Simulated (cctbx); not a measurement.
# Na2PrS3 across an absorption edge

Space group C2/c (no. 15), a = 7.8290 Å, b = 11.1760 Å, c = 12.5307 Å, α = 90.00°, β = 108.01°, γ = 90.00°.

```csv
atom,mult.,x,y,z,Ueq (Å²)
Pr1,8,0.5785,0.8823,0.9147,0.0074
S1,8,0.7200,0.8757,0.7508,0.0174
S2,8,0.3951,0.3508,0.0655,0.0102
S3,8,0.4290,0.0958,0.5755,0.0133
Na1,8,0.7432,0.1334,0.7560,0.0203
Na2,8,0.4387,0.6067,0.0944,0.0119
```

The model is made up (kin elements in a known structure type, no relaxation), so it says nothing on whether the phase exists.

Calculated with cctbx: free-atom f′ and f″ from the Sasaki tables, no fine structure; amplitudes in electrons.

| E (eV) | F 2 2 0 | F 1 1 3 | F 0 0 2 | F 0 2 3 |
| --- | --- | --- | --- | --- |
| 5364 | 48.9 | 138.5 | 162.4 | 189.9 |
| 5714 | 48.1 | 128.7 | 154.6 | 173.5 |
| 5844 | 47.4 | 120.8 | 148.2 | 160.3 |
| 5904 | 46.8 | 113.5 | 142.4 | 148.1 |
| 5934 | 46.2 | 106.2 | 136.5 | 136.0 |
| 5949 | 45.7 | 99.1 | 130.8 | 124.2 |
| 5956 | 45.2 | 92.8 | 125.7 | 113.7 |
| 5960 | 44.6 | 86.2 | 120.4 | 102.7 |
| 5968 | 44.6 | 94.7 | 123.8 | 116.7 |
| 5972 | 45.3 | 102.1 | 130.3 | 128.6 |
| 5979 | 45.9 | 108.6 | 135.8 | 139.0 |
| 5994 | 46.5 | 115.5 | 141.8 | 150.4 |
| 6024 | 47.1 | 122.2 | 147.4 | 161.2 |
| 6114 | 47.8 | 130.5 | 154.4 | 174.9 |
| 6364 | 47.9 | 132.0 | 155.9 | 177.6 |

**Question.** Which edge is crossed, and why do the reflections move as they do?

The L3 edge of Pr. The edge is at 5964 eV. f′ of Pr falls from -11.8 e at 5844 eV to -19.2 e at 4 eV below it, and f″ steps from 3.54 to 10.68 e across it. Over that approach |F| changes by -6 % (2 2 0), -29 % (1 1 3), -19 % (0 0 2) and -36 % (0 2 3): a reflection falls where Pr scatters in phase with the total and rises where it scatters against it; it hardly moves where the Pr term is small or cancels by symmetry. Above the edge the larger f″ enters the imaginary part, where it can add to or cancel the other atoms' f″. The structure is centrosymmetric, so Friedel mates stay equal.

The run (cctbx, resonant scattering, Na2PrS3) took 0.42 s on 1 thread of Arm Neoverse N1, shared host.

[Logs are printed without paths, hosts, clocks, repeated set-up lines and the standing remarks that a program may print on its own settings, such as how far it seeks lower states.]
